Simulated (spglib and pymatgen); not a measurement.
# HfBe13: a form to analyse

Space group Fm-3c (No. 226); a = b = c = 9.9611 Å, α = β = γ = 90.00°

```json
[
 {"atom": "Hf", "site": "8a", "symmetry": "432", "x": "0.2500", "y": "0.2500", "z": "0.2500"},
 {"atom": "Be", "site": "96i", "symmetry": "m..", "x": "0.0000", "y": "0.1162", "z": "0.1777"},
 {"atom": "Be", "site": "8b", "symmetry": "m-3.", "x": "0.0000", "y": "0.0000", "z": "0.0000"}
]
```

Task: Which lines does a powder of this crystal give with Fe Kα radiation (λ = 1.93735 Å)?

Result: Simulated powder pattern, Fe Kα, λ = 1.93735 Å (kinematic, ideal powder, no thermal factors, no anomalous dispersion; the 30 strongest lines at most, above 1 %, up to 2θ = 90°):

| 2θ (°) | I/Imax (%) | hkl |
|---|---|---|
| 22.43 | 96 | (200) |
| 31.93 | 100 | (220) |
| 39.37 | 43 | (222) |
| 45.78 | 22 | (400) |
| 51.56 | 69 | (420) |
| 56.90 | 58 | (422) |
| 66.75 | 13 | (440) |
| 70.24 | 1.6 | (531) |
| 71.39 | 23 | (442)+(600) |
| 75.91 | 25 | (620) |
| 80.34 | 17 | (622) |
| 84.71 | 7.3 | (444) |
| 89.05 | 18 | (640) |

The structure is the DFT-relaxed one (GGA, GGA+U or r2SCAN) of Materials Project entry mp-1878. Worked out with spglib and pymatgen to 0.01 Å.
